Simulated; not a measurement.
## Several settings converged on Cs (Im-3m, 1 atom in the cell)

```xyz
1
Lattice="-3.0347 3.0347 3.0347 3.0347 -3.0347 3.0347 3.0347 3.0347 -3.0347" Properties=species:S:1:pos:R:3 pbc="T T T"
Cs     0.0000     0.0000     0.0000
```

Base method: PBEsol, default PAW files made with PBE (plane waves).

Base settings: basis.ecutwfc = 30.9 Ry; kpoints.mp_grid.grid = 8 8 8; hamiltonian.xc = pbesol; hamiltonian.pseudopotentials = {kind: paw} (the program's default PAW files); scf.occupations.method = gaussian; scf.occupations.width = 0.0073 Ry.

**The width of Gaussian smearing**

In this ladder: kpoints.mp_grid.grid = 13 13 13.

Narrow widths need finer meshes than wide ones, so the last steps can hold mesh noise.

| scf.occupations.width | free energy less the last step's (meV/atom) | energy extrapolated to zero width less the last step's (meV/atom) |
|---|---|---|
| 0.0735 Ry | -286.07 | -9.69 |
| 0.0367 Ry | -73.88 | -2.76 |
| 0.022 Ry | -26.81 | -0.24 |
| 0.0147 Ry | -11.43 | 0.35 |
| 0.0073 Ry | -2.16 | -0.05 |
| 0.0037 Ry | 0.00 | 0.00 |

Widest scf.occupations.width that holds the energy extrapolated to zero width within 2 meV/atom of the last step, with all finer ones: 0.022 Ry; the step before is off by 2.8 meV/atom.

Widest scf.occupations.width that holds the free energy within 5 meV/atom of the last step, with all finer ones: 0.0073 Ry; the step before is off by 11 meV/atom.

The extrapolation to zero width removes most of the smearing's effect on the energy.

**The width of cold smearing**

In this ladder: kpoints.mp_grid.grid = 13 13 13; scf.occupations.method = cold.

Narrow widths need finer meshes than wide ones, so the last steps can hold mesh noise.

```tsv
scf.occupations.width	free energy less the last step's (meV/atom)
0.0735 Ry	-85.19
0.0367 Ry	-13.17
0.022 Ry	-3.06
0.0147 Ry	-0.71
0.0073 Ry	-0.38
0.0037 Ry	0.00
```

Widest scf.occupations.width that holds the free energy within 2 meV/atom of the last step, with all finer ones: 0.0147 Ry; the step before is off by 3.1 meV/atom.

On the base run: the starting cell has typed, rounded lattice constants, without a prior relaxation at this level. Its lattice was rescaled by up to half a per cent.

Keys are those of the program.
